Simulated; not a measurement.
The lowest singlet and triplet of AlF (SMILES [F][Al]); geometries from B3LYP-D3(BJ)/def2-TZVP, each state relaxed from the structure named, with no frequency check.
Singlet (charge 0, multiplicity 1):
```xyz
2

F      0.00000     0.00000    -0.98777
Al     0.00000     0.00000     0.68384
```
Triplet (charge 0, multiplicity 3):
```json
[
 {"atom": "F", "x (Å)": "0.0000", "y (Å)": "0.0000", "z (Å)": "-0.9844"},
 {"atom": "Al", "x (Å)": "0.0000", "y (Å)": "0.0000", "z (Å)": "0.6815"}
]
```

A positive gap puts the triplet lower; no zero-point energy. R- takes a restricted singlet. The triplet is unrestricted in single-reference levels. Active spaces average the two states.

Correlated levels freeze the cores.

The values were computed with an electronic-structure code (Gaussian basis) for Hartree–Fock, density functionals and correlated methods. Values without a source in brackets are computed.

R-PBE/def2-TZVPP gives -309.6 kJ/mol for the gap E(singlet) − E(triplet), adiabatic.

Question: Where do these levels fall relative to PBE: R-r2SCAN/def2-TZVPP, R-PBE0/def2-TZVPP, R-wB97M-V/def2-TZVPP, R-B2PLYP/def2-TZVPP, R-MP2/cc-pV(Q+d)Z, R-CCSD(T)/cc-pV(Q+d)Z, SC-NEVPT2 on SA-CASSCF(2,3)/cc-pV(Q+d)Z, FIC-MRCISD+Q on SA-CASSCF(2,3)/cc-pV(Q+d)Z.

Answer: R-r2SCAN/def2-TZVPP 25.6; R-PBE0/def2-TZVPP 7.2; R-wB97M-V/def2-TZVPP -49.3; R-B2PLYP/def2-TZVPP -12.4; R-MP2/cc-pV(Q+d)Z 13.2; R-CCSD(T)/cc-pV(Q+d)Z -6.0; SC-NEVPT2 on SA-CASSCF(2,3)/cc-pV(Q+d)Z -2.9; FIC-MRCISD+Q on SA-CASSCF(2,3)/cc-pV(Q+d)Z -4.8 kJ/mol. 3 of 8 lie above PBE; the widest gap is to R-wB97M-V/def2-TZVPP.

The program is an electronic-structure code.
